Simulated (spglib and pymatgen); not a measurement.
**CdSnAs$_{2}$ in P-4m2**

Space group P-4m2 (No. 115); a = 4.359 Å, b = 4.359 Å, c = 6.192 Å, α = 90.00°, β = 90.00°, γ = 90.00°

```tsv
atom	site	symmetry	x	y	z
Cd	1a	-4m2	0.0000	0.0000	0.0000
Sn	1c	-4m2	0.5000	0.5000	0.5000
As	2g	2mm.	0.0000	0.5000	0.2482
```

List all atoms of the conventional cell.

4 atoms, in fractional coordinates:

| atom | x | y | z |
|---|---|---|---|
| Cd | 0.0000 | 0.0000 | 0.0000 |
| Sn | 0.5000 | 0.5000 | 0.5000 |
| As | 0.0000 | 0.5000 | 0.2482 |
| As | 0.5000 | 0.0000 | 0.7518 |

Structure: Materials Project mp-1226725, relaxed with DFT. Worked out with spglib and pymatgen to 0.01 Å.
